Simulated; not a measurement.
A thermal frame of Li2O (antifluorite type), a model cell with F and charge-balancing vacancies on random sites, cell Li60O28F4, begun in the crystal structure [in the run: part of the species diffused; mean temperature 1244 K (target 1300 K); density 1.78 g/cm³, volume +11 % from the start crystal's], from MD with r2SCAN at 1300 K. Computed with r2SCAN (plane waves, PAW).

* **plane-wave cutoff**: 500 eV
* **k-points**: Γ only
* **Fermi-Dirac width**: 0.112 eV
* **spin**: not polarised; no spin-orbit coupling

A check of the k-sampling: on the last frame of the same run a denser mesh moved the r2SCAN forces by 0.003 eV/Å rms, the static pressure by -0.01 GPa and the free energy by -1 meV/atom.

```xyz
92
Lattice="9.5715 0.0000 0.0000 0.0000 9.5715 0.0000 0.0000 0.0000 9.5715" Properties=species:S:1:pos:R:3 pbc="T T T"
Li     1.1008     4.0002     3.6003
Li     1.6638     1.9732     3.5545
Li     0.5066     1.0638     1.4880
Li     1.3539     3.5928     1.2538
Li     3.8261     3.5598     1.3585
Li     4.0054     1.7420     4.1138
Li     3.5552    -0.7776     3.7435
Li     3.6640     3.9400     3.6612
O      0.3920     0.2171     0.2374
O      0.1946     2.5993     2.4108
F      2.4973     0.4186     2.6704
O      2.6091     2.9453     0.0620
Li     1.6202     3.8091     8.6475
Li     1.7921     1.4284     8.2416
Li     1.3765    -1.1146     8.3809
Li     1.6864     4.1574     5.9451
Li     3.6066     4.2041     5.9280
Li     3.8311     1.4325     6.6407
Li     3.8290     1.1105    10.6915
Li     3.7341     3.7453     8.4886
O      0.0749    -0.0547     4.6184
F      0.0155     2.4237     7.0095
O      2.4373     0.0939     7.2069
O      2.4037     2.9535     4.9763
Li     0.9920     8.5435     3.5492
Li    -1.1444     6.0792     3.6285
Li     1.1341     5.7919     1.1897
Li     1.4229     8.0077     1.3059
Li     3.7445     8.4000     0.8830
Li     3.5272     5.9238     0.9417
Li     3.7040     6.0335     3.0701
Li     3.2726     8.4385     6.3633
O      0.0630     4.9608     0.0362
O      0.2269     7.2865     2.2653
O      2.4875     4.8092     2.4731
O      2.4388     7.2911     0.2598
Li    -1.1385     8.8203     8.4104
Li     1.4029     6.1126     8.4147
Li     1.5171     6.1260     3.6334
Li     6.5623     8.9289     5.5821
Li     4.2321     6.4158     5.7417
Li     3.6213     6.3704     8.4394
Li     3.7292     9.1263     8.3798
O      0.3841     4.9253     4.7353
O      0.4800     7.0967     7.4892
O      2.6388     4.9967     7.5272
O      2.3282     7.7034     4.9172
Li     6.0585     3.8481     1.1469
Li     6.2703     4.0671     3.6555
Li     6.0655     1.2812     3.6437
Li     6.1912     3.7365    -1.2706
Li     8.4549     3.4828     0.8864
Li     6.1982     1.5340     1.3801
Li     8.2911     1.4648     3.3673
Li     8.5219     3.4891     3.4222
O      5.0118     0.1678     0.2198
O      4.9236     2.5073     2.4382
O      7.2198     0.2542     2.4726
O      7.1660     2.6481     0.0541
Li     8.4520     0.5926     5.8819
Li     5.2595     1.8339     8.8360
Li     6.0296     1.5094     6.2031
Li     6.2644     4.0127     5.9559
Li     8.9444     3.5682     5.9355
Li    11.0432     0.1751     5.8033
Li     8.0344     1.2188     8.7483
Li     8.3070     3.9283     8.4167
O      4.9247     0.1781     4.8685
O      4.8811     2.9012     7.3672
O      7.2604    -0.0256     7.1546
O      7.2201     2.7891     4.8237
Li     5.8728     8.7939     3.5328
Li     5.7792     6.3310     3.8046
Li     6.1919     8.5984     1.2840
Li     8.6324     8.4087     1.0351
Li     6.1878     6.1903     1.3982
Li     8.3777     6.0402     1.3109
Li     8.4576     8.6901     3.5172
O      4.9815     5.0280    -0.0397
O      4.9186     7.3176     2.5823
O      7.4984     4.9135     2.5425
O      6.8886     7.4388     0.1399
Li     5.8354     8.7238     8.5841
Li     5.9870     6.0303     8.1539
Li     9.0239     5.7555     6.6306
Li    10.9271     6.7546     5.9507
Li     8.4109     6.2719     8.6656
Li     9.1985     7.9871     6.1189
O      4.8023     5.0150     4.5845
F      4.7263     7.4559     7.2072
O      7.3596     4.9826     7.2988
F      7.5903     7.6864     4.4673
```

**Question.** Give the forces on all atoms (eV/Å), the static pressure (no kinetic part), the Kohn-Sham gap at the supercell's Γ point.

**Answer.** 
```
atom              Fx Fy Fz
----  --------------------
Li1    1.260 -1.179 -0.994
Li2    -0.627 -0.628 0.095
Li3      0.424 2.231 2.525
Li4     0.058 -0.428 0.431
Li5    -0.755 0.200 -0.263
Li6    -0.363 0.097 -0.165
Li7    -0.111 -0.532 0.516
Li8   -0.355 -0.611 -0.029
O9    -1.488 -3.636 -4.437
O10     -0.153 0.377 0.727
F11    0.321 -0.417 -0.167
O12     0.732 -2.244 0.713
Li13   -1.268 1.293 -1.018
Li14    -0.764 0.273 0.933
Li15    -0.127 0.459 0.573
Li16    -1.150 0.214 0.496
Li17    1.064 -1.017 0.713
Li18   -0.886 0.619 -0.476
Li19    -0.947 1.559 1.050
Li20    0.473 0.907 -0.220
O21     -1.337 0.540 1.307
F22     0.250 -0.154 1.159
O23      1.367 0.444 1.813
O24    1.986 -1.167 -1.392
Li25    1.174 -0.424 0.295
Li26    0.851 -0.195 0.221
Li27     0.319 0.632 0.647
Li28   -0.893 1.879 -0.031
Li29    0.767 -0.642 1.181
Li30    0.312 -0.538 0.157
Li31     0.428 0.309 0.959
Li32   0.311 -0.423 -1.592
O33   -0.752 -0.597 -0.539
O34    -1.400 -0.599 0.927
O35    -0.051 0.991 -0.854
O36    2.002 -0.868 -2.172
Li37   0.160 -0.850 -0.221
Li38    0.525 -1.187 1.147
Li39    -0.537 0.313 0.139
Li40   -0.584 -0.629 0.722
Li41  -0.454 -0.213 -0.350
Li42   0.036 -0.849 -0.197
Li43    -0.356 0.351 0.311
O44     -1.765 2.259 2.502
O45    -3.082 1.538 -1.501
O46    -0.337 0.494 -1.369
O47    1.128 -0.197 -1.108
Li48     0.304 0.007 0.067
Li49   -0.318 -0.931 0.024
Li50    0.208 1.284 -0.044
Li51    -0.296 0.538 0.279
Li52     1.003 0.152 1.633
Li53   0.699 -0.409 -0.004
Li54    0.839 -0.278 0.038
Li55    -0.425 1.204 0.285
O56   -1.357 -0.332 -0.870
O57    -0.088 -0.015 0.224
O58    -0.642 -0.739 0.649
O59    -0.905 0.044 -1.051
Li60     0.585 1.641 0.013
Li61    0.434 -0.030 0.042
Li62     0.629 0.665 0.005
Li63    -0.074 0.035 0.143
Li64  -1.132 -0.197 -1.278
Li65   -0.423 0.252 -1.228
Li66     0.113 1.018 0.140
Li67    0.631 -0.373 0.052
O68      0.617 0.587 0.041
O69    0.596 -1.837 -1.413
O70      0.410 0.187 0.308
O71    0.317 -1.035 -0.384
Li72   0.048 -0.720 -0.875
Li73   0.718 -0.170 -0.042
Li74    -0.254 0.428 0.500
Li75     0.126 0.602 0.738
Li76   -0.901 0.106 -0.465
Li77    0.682 -0.366 0.320
Li78    0.283 0.775 -1.209
O79     -0.114 0.229 0.721
O80    -0.145 1.056 -0.518
O81    -1.079 0.673 -0.811
O82    2.409 -0.363 -0.874
Li83   1.869 -0.648 -0.551
Li84     0.392 0.042 0.632
Li85  -0.510 -0.733 -0.430
Li86    0.873 -1.117 0.191
Li87  -0.037 -0.101 -0.120
Li88   -0.426 0.979 -0.746
O89      0.165 0.779 0.733
F90     -0.352 0.255 0.645
O91      0.729 0.431 0.083
F92    -1.607 -1.329 1.243
```
static pressure (no kinetic part): -1.93 GPa
Kohn-Sham gap at the supercell's Γ point: 3.81 eV
